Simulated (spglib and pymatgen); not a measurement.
A powder of Cs$_{2}$LiBiBr$_{6}$ is cubic.

Simulated powder pattern, Co Kα, λ = 1.79026 Å (kinematic, ideal powder, no thermal factors, no anomalous dispersion; the 18 strongest lines at most, above 1 %, up to 2θ = 90°):

| 2θ (°) | I/Imax (%) |
|---|---|
| 15.71 | 38 |
| 25.79 | 49 |
| 30.34 | 29 |
| 31.72 | 63 |
| 36.79 | 100 |
| 40.23 | 16 |
| 45.48 | 23 |
| 48.40 | 10 |
| 53.01 | 71 |
| 55.65 | 10 |
| 59.87 | 11 |
| 63.11 | 25 |
| 66.27 | 25 |
| 72.37 | 12 |
| 74.60 | 8.7 |
| 78.27 | 12 |
| 86.91 | 11 |
| 89.77 | 36 |

Q: Assign Miller indices and find the cell.

A: With 1/d² = (h² + k² + l²)/a², the values of sin²θ stand in the ratios 3 : 8 : 11 : 12 : 16 : 19 : 24 : 27 : 32 : 35 : 40 : 44 : 48 : 56 : 59 : 64 : 76 : 80. Centring F, a = b = c = 11.3457 Å, α = β = γ = 90.00°. Lines: 15.71° (111), 25.79° (220), 30.34° (311), 31.72° (222), 36.79° (400), 40.23° (331), 45.48° (422), 48.40° (511)+(333), 53.01° (440), 55.65° (531), 59.87° (620), 63.11° (622), 66.27° (444), 72.37° (642), 74.60° (731)+(553), 78.27° (800), 86.91° (662), 89.77° (840). The structure behind the pattern has space group Fm-3m (No. 225); the lines alone need not fix it.

The structure is the DFT-relaxed one (GGA, GGA+U or r2SCAN) of Materials Project entry mp-1111865. Analysis: spglib and pymatgen, 0.01 Å.
